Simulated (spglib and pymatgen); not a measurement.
# GdWBrO4: one structure

This cell was written in a non-standard basis with a shifted origin.

```yaml
crystal:
  lattice:
    - [-3.37865, -3.08993, 10.10768]
    - [6.55964, 7.30043, 0.00000]
    - [-0.39055, 7.30043, 0.00000]
  atoms:
    - { symbol: Br, position: [0.85999, 0.04714, 0.25473] }
    - { symbol: Br, position: [0.39729, 0.11454, 0.46803] }
    - { symbol: Br, position: [0.89939, 0.66474, 0.20653] }
    - { symbol: Br, position: [0.36209, 0.59734, 0.99323] }
    - { symbol: Gd, position: [0.11189, 0.46934, 0.46463] }
    - { symbol: Gd, position: [0.64749, 0.24254, 0.99663] }
    - { symbol: Gd, position: [0.61109, 0.50434, 0.20263] }
    - { symbol: Gd, position: [0.14829, 0.20754, 0.25863] }
    - { symbol: O, position: [0.33129, 0.52284, 0.56833] }
    - { symbol: O, position: [0.55169, 0.89394, 0.33853] }
    - { symbol: O, position: [0.08609, 0.85704, 0.59893] }
    - { symbol: O, position: [0.58079, 0.51384, 0.86523] }
    - { symbol: O, position: [0.17859, 0.19804, 0.59603] }
    - { symbol: O, position: [0.83839, 0.52164, 0.79453] }
    - { symbol: O, position: [0.69839, 0.24944, 0.31963] }
    - { symbol: O, position: [0.17909, 0.14234, 0.03073] }
    - { symbol: O, position: [0.67329, 0.85484, 0.86233] }
    - { symbol: O, position: [0.07929, 0.48394, 0.75053] }
    - { symbol: O, position: [0.58029, 0.56954, 0.43053] }
    - { symbol: O, position: [0.06099, 0.46244, 0.14163] }
    - { symbol: O, position: [0.20769, 0.81794, 0.12273] }
    - { symbol: O, position: [0.42809, 0.18904, 0.89293] }
    - { symbol: O, position: [0.68009, 0.22794, 0.71073] }
    - { symbol: O, position: [0.92099, 0.19024, 0.66673] }
    - { symbol: W, position: [0.74659, 0.12344, 0.64913] }
    - { symbol: W, position: [0.50749, 0.62624, 0.55123] }
    - { symbol: W, position: [0.25189, 0.08564, 0.91003] }
    - { symbol: W, position: [0.01279, 0.58844, 0.81213] }
```

**Question.** Reduce this cell to its standard setting and name the space group.

**Answer.** Triclinic, point group -1, Pearson symbol aP28; the primitive cell holds 28 atoms. Sites, in one of the equivalent choices of origin:

Space group P-1 (No. 2); a = 6.950 Å, b = 7.311 Å, c = 11.096 Å, α = 105.18°, β = 107.73°, γ = 93.06°

```
atom  site  symmetry       x       y       z
----  ----  --------  ------  ------  ------
Gd      2i         1  0.3516  0.8796  0.2686
Gd      2i         1  0.6134  0.3474  0.2322
W       2i         1  0.2675  0.1860  0.8669
W       2i         1  0.2297  0.4091  0.3722
Br      2i         1  0.7414  0.0040  0.4824
Br      2i         1  0.8088  0.2847  0.0197
O       2i         1  0.3343  0.2704  0.0413
O       2i         1  0.0011  0.8694  0.2064
O       2i         1  0.6280  0.6479  0.1996
O       2i         1  0.6065  0.0175  0.1813
O       2i         1  0.0380  0.6459  0.6720
O       2i         1  0.2864  0.5865  0.2994
O       2i         1  0.3331  0.4954  0.5484
O       2i         1  0.3421  0.2075  0.2989
```

Structure: Materials Project mp-1192808, relaxed with DFT. Analysis: spglib and pymatgen, 0.01 Å.
